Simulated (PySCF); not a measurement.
Gas-phase reaction: (CH3)3Si + SiH2 = 2 H2CSiH2 + CH3

Method: PySCF energies (xtb for GFN2) plus ideal-gas RRHO corrections (1 bar). † marks an energy on the PBE0/def2-TZVP geometry and frequencies; other levels use their own. CCSD(T) freezes the core. 6-31G* has spherical d functions here. Open shells (unrestricted): (CH3)3Si (multiplicity 2), CH3 (multiplicity 2); the rest are closed-shell singlets. GFN2 has no spin-polarisation term. B3LYP is the form with VWN-RPA correlation. (CH3)3Si, H2CSiH2: computed as isolated molecules; such fragments, hydroxides, amides, oligomers or adducts are transient or little studied in the gas. CCSD(T) isn't extrapolated to the basis-set limit. The harmonic model lacks anharmonicity and excited electronic states, which grow with temperature; levels with a mode under 35 cm⁻¹ are left out. Internal rotation in (CH3)3Si is treated as a harmonic vibration of one conformer, which makes the entropy rough.

ΔH° and ΔS° at 298 K: B3LYP/6-31G* 241 kJ, 140 J/K; BLYP/def2-TZVP† 195 kJ, 140 J/K; CCSD(T)/def2-SVP† 233 kJ, 140 J/K; GFN2-xTB 213 kJ, 143 J/K; M06-2X/def2-TZVP† 261 kJ, 140 J/K.

With the heat capacities included, give log10 K (1 bar) at 1200, 1400, 1600, 1800, 2500 K from B3LYP/6-31G*, BLYP/def2-TZVP†, CCSD(T)/def2-SVP†, GFN2-xTB, M06-2X/def2-TZVP†.


| T (K) | B3LYP/6-31G* | BLYP/def2-TZVP† | CCSD(T)/def2-SVP† | GFN2-xTB | M06-2X/def2-TZVP† |
|---|---|---|---|---|---|
| 1200 | -3.1 | -1.2 | -2.8 | -1.4 | -4.0 |
| 1400 | -1.6 | 0.0 | -1.3 | -0.1 | -2.4 |
| 1600 | -0.5 | 0.9 | -0.3 | 0.9 | -1.2 |
| 1800 | 0.4 | 1.6 | 0.5 | 1.7 | -0.3 |
| 2500 | 2.2 | 3.1 | 2.3 | 3.4 | 1.7 |
